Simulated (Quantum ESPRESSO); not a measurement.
**A self-consistent single point of AlNi₃ (Pm-3m, 4 atoms in the cell) with Quantum ESPRESSO**

Method: LDA (PZ), PSlibrary PAW (LDA) pseudopotentials (plane waves; Quantum ESPRESSO).

This input was run:

```fortran
&control
  calculation = 'scf',
  prefix = 'pwscf',
  outdir = './tmp/',
  pseudo_dir = './',
  verbosity = 'high',
  tprnfor = .true.,
  tstress = .true.,
/
&system
  ibrav = 1,
  celldm(1) = 6.5703849833,
  nat = 4,
  ntyp = 2,
  ecutwfc = 50,
  ecutrho = 300,
  occupations = 'smearing',
  smearing = 'marzari-vanderbilt',
  degauss = 0.0099958,
  nspin = 2,
  starting_magnetization(2) = 0.200,
/
&electrons
  conv_thr = 1.0d-10,
  mixing_beta = 0.2,
/
ATOMIC_SPECIES
Al    26.9815  Al.pz-n-kjpaw_psl.1.0.0.UPF
Ni    58.6934  Ni.pz-n-kjpaw_psl.1.0.0.UPF
ATOMIC_POSITIONS crystal
Al    0.0000000000    0.0000000000    0.0000000000
Ni    0.0000000000    0.5000000000    0.5000000000
Ni    0.5000000000    0.0000000000    0.5000000000
Ni    0.5000000000    0.5000000000    0.0000000000
K_POINTS automatic
10 10 10  0 0 0
```

Output, abridged:

```
     file Al.pz-n-kjpaw_psl.1.0.0.UPF: wavefunction(s)  3S 3P renormalized
     file Ni.pz-n-kjpaw_psl.1.0.0.UPF: wavefunction(s)  4S 3D renormalized
     G-vector sticks info
     --------------------
     sticks:   dense  smooth     PW     G-vecs:    dense   smooth      PW
     Sum        1041     681    221                24885    13517    2373

     bravais-lattice index     =            1
     lattice parameter (alat)  =       6.5704  a.u.
     unit-cell volume          =     283.6432 (a.u.)^3
     number of atoms/cell      =            4
     number of atomic types    =            2
     number of electrons       =        33.00
     number of Kohn-Sham states=           21
     kinetic-energy cutoff     =      50.0000  Ry
     charge density cutoff     =     300.0000  Ry
     scf convergence threshold =      1.0E-10
     mixing beta               =       0.2000
     number of iterations used =            8  plain     mixing
     Exchange-correlation= SLA  PZ   NOGX NOGC
                           (   1   1   0   0   0   0   0)

     crystal axes: (cart. coord. in units of alat)
               a(1) = (   1.000000   0.000000   0.000000 )
               a(2) = (   0.000000   1.000000   0.000000 )
               a(3) = (   0.000000   0.000000   1.000000 )

     reciprocal axes: (cart. coord. in units 2 pi/alat)
               b(1) = (  1.000000  0.000000  0.000000 )
               b(2) = (  0.000000  1.000000  0.000000 )
               b(3) = (  0.000000  0.000000  1.000000 )

     ./Al.pz-n-kjpaw_psl.1.0.0.UPF
     Pseudo is Projector augmented-wave + core cor, Zval =  3.0
     Shape of augmentation charge: PSQ
     Using radial grid of 1135 points,  6 beta functions with:
     Q(r) pseudized with 0 coefficients

     ./Ni.pz-n-kjpaw_psl.1.0.0.UPF
     Pseudo is Projector augmented-wave + core cor, Zval = 10.0
     Shape of augmentation charge: PSQ
   [... lines left out ...]
         2        Ni     tau(   2) = (   0.0000000   0.5000000   0.5000000  )
         3        Ni     tau(   3) = (   0.5000000   0.0000000   0.5000000  )
         4        Ni     tau(   4) = (   0.5000000   0.5000000   0.0000000  )

   Crystallographic axes

     site n.     atom                  positions (cryst. coord.)
         1        Al     tau(   1) = (  0.0000000  0.0000000  0.0000000  )
         2        Ni     tau(   2) = (  0.0000000  0.5000000  0.5000000  )
         3        Ni     tau(   3) = (  0.5000000  0.0000000  0.5000000  )
         4        Ni     tau(   4) = (  0.5000000  0.5000000  0.0000000  )

     number of k points=    56  Marzari-Vanderbilt smearing, width (Ry)=  0.0100
                       cart. coord. in units 2pi/alat
        k(    1) = (   0.0000000   0.0000000   0.0000000), wk =   0.0010000
        k(    2) = (   0.0000000   0.0000000   0.1000000), wk =   0.0060000
        k(    3) = (   0.0000000   0.0000000   0.2000000), wk =   0.0060000
   [... 53 lines left out ...]

     Dense  grid:    24885 G-vectors     FFT dimensions: (  40,  40,  40)

     Smooth grid:    13517 G-vectors     FFT dimensions: (  30,  30,  30)

     Initial potential from superposition of free atoms

     starting charge      32.9974, renormalised to      33.0000
     Self-consistent Calculation

     iteration #  1     ecut=    50.00 Ry     beta= 0.20
     Davidson diagonalization with overlap

---- Real-time Memory Report at c_bands before calling an iterative solver
           130 MiB given to the printing process from OS
            92 MiB allocation reported by mallinfo(arena+hblkhd)
------------------
     ethr =  1.00E-02,  avg # of iterations =  3.1

     Threshold (ethr) on eigenvalues was too large:
     Diagonalizing with lowered threshold

     Davidson diagonalization with overlap

---- Real-time Memory Report at c_bands before calling an iterative solver
           199 MiB given to the printing process from OS
            99 MiB allocation reported by mallinfo(arena+hblkhd)
------------------
     ethr =  8.20E-04,  avg # of iterations =  2.1

     total energy              =    -580.09201318 Ry
     estimated scf accuracy    <       0.24460280 Ry

     total magnetization       =     1.32 Bohr mag/cell
     absolute magnetization    =     1.51 Bohr mag/cell

   [... lines left out ...]
           213 MiB given to the printing process from OS
           113 MiB allocation reported by mallinfo(arena+hblkhd)
------------------
     ethr =  2.27E-11,  avg # of iterations =  2.5

     total energy              =    -580.16891630 Ry
     estimated scf accuracy    <          6.4E-10 Ry

     total magnetization       =     0.59 Bohr mag/cell
     absolute magnetization    =     0.67 Bohr mag/cell

     iteration # 18     ecut=    50.00 Ry     beta= 0.20
     Davidson diagonalization with overlap

---- Real-time Memory Report at c_bands before calling an iterative solver
           213 MiB given to the printing process from OS
           113 MiB allocation reported by mallinfo(arena+hblkhd)
------------------
     ethr =  1.95E-12,  avg # of iterations =  4.2

     Magnetic moment per site  (integrated on atomic sphere of radius R)
     atom   1 (R=0.292)  charge=  1.2861  magn= -0.0095
     atom   2 (R=0.292)  charge=  8.7871  magn=  0.2089
     atom   3 (R=0.292)  charge=  8.7871  magn=  0.2089
     atom   4 (R=0.292)  charge=  8.7871  magn=  0.2089
     End of self-consistent calculation

 ------ SPIN UP ------------

          k = 0.0000 0.0000 0.0000 (  1743 PWs)   bands (ev):

     2.8559   8.6023   9.3452   9.3452   9.7428   9.7428   9.7428  11.8969
    11.8969  11.8969  12.8210  12.8210  13.1702  13.4021  13.4021  13.4021
    14.1916  14.1916  14.1916  20.3359  20.3359

     occupation numbers
     1.0000   1.0000   1.0000   1.0000   1.0000   1.0000   1.0000   1.0000
     1.0000   1.0000   1.0000   1.0000   1.0809   0.1813   0.1813   0.1813
     0.0000   0.0000   0.0000   0.0000   0.0000

          k = 0.0000 0.0000 0.1000 (  1723 PWs)   bands (ev):

     2.9844   8.6447   9.2711   9.4298   9.7664   9.7664   9.7749  11.8212
    11.8212  11.8613  12.7389  12.8227  13.0695  13.0695  13.1197  13.4023
    13.7094  14.6892  14.6892  20.3193  20.7046

     occupation numbers
     1.0000   1.0000   1.0000   1.0000   1.0000   1.0000   1.0000   1.0000
     1.0000   1.0000   1.0000   1.0000   1.0362   1.0362   1.0696   0.1807
     0.0000   0.0000   0.0000   0.0000   0.0000

   [... 54 blocks of this kind left out ...]

 ------ SPIN DOWN ----------

          k = 0.0000 0.0000 0.0000 (  1743 PWs)   bands (ev):

     2.8575   8.6931   9.4659   9.4659   9.9330   9.9330   9.9330  12.0675
    12.0675  12.0675  12.9849  12.9849  13.3800  13.6797  13.6797  13.6797
    14.1926  14.1926  14.1926  20.4218  20.4218

     occupation numbers
     1.0000   1.0000   1.0000   1.0000   1.0000   1.0000   1.0000   1.0000
     1.0000   1.0000   1.0055   1.0055   0.2612   0.0000   0.0000   0.0000
     0.0000   0.0000   0.0000   0.0000   0.0000

          k = 0.0000 0.0000 0.1000 (  1723 PWs)   bands (ev):

     2.9860   8.7342   9.3847   9.5519   9.9540   9.9540   9.9666  11.9875
    11.9875  12.0303  12.8987  12.9865  13.2924  13.2924  13.3285  13.6799
    13.7353  14.7500  14.7500  20.4034  20.7789

     occupation numbers
     1.0000   1.0000   1.0000   1.0000   1.0000   1.0000   1.0000   1.0000
     1.0000   1.0000   1.0003   1.0057   0.7096   0.7096   0.5110   0.0000
     0.0000   0.0000   0.0000   0.0000   0.0000

   [... 54 blocks of this kind left out ...]

   [... lines left out ...]
     the Fermi energy is    13.3495 ev
!    total energy              =    -580.16891630 Ry
   [... lines left out ...]

     The total energy is F=E-TS. E is the sum of the following terms:
     one-electron contribution =     -48.54509238 Ry
     hartree contribution      =      72.16504900 Ry
     xc contribution           =    -126.01060976 Ry
     ewald contribution        =    -202.58960763 Ry
     one-center paw contrib.   =    -275.18893532 Ry
      -> PAW hartree energy AE =     258.02019419 Ry
      -> PAW hartree energy PS =    -256.92713665 Ry
      -> PAW xc energy AE      =    -402.83718412 Ry
      -> PAW xc energy PS      =     126.55519125 Ry
      -> total E_H with PAW    =      73.25810655 Ry
      -> total E_XC with PAW   =    -402.29260263 Ry

     total magnetization       =     0.59 Bohr mag/cell
     absolute magnetization    =     0.67 Bohr mag/cell

     convergence has been achieved in  18 iterations

     Forces acting on atoms (cartesian axes, Ry/au):

     atom    1 type  1   force =     0.00000000    0.00000000    0.00000000
   [... zero for the other atoms too ...]

     Total force =     0.000000     Total SCF correction =     0.000000

          total   stress  (Ry/bohr**3)                   (kbar)     P=        3.58
   0.00002436   0.00000000   0.00000000            3.58        0.00        0.00
   0.00000000   0.00002436   0.00000000            0.00        3.58        0.00
   0.00000000   0.00000000   0.00002436            0.00        0.00        3.58

   JOB DONE.
```

The run converged in 18 iterations.

The starting cell comes from a database of computed structures (which also holds hypothetical and non-ambient phases and stackings), without a prior relaxation at this level. Its lattice was rescaled by a random factor within 2.5 % of one. The moments shrank to a small part of their start, a low-spin state that need not be the lowest.

Cost on one core of a shared machine: roughly 2 min.
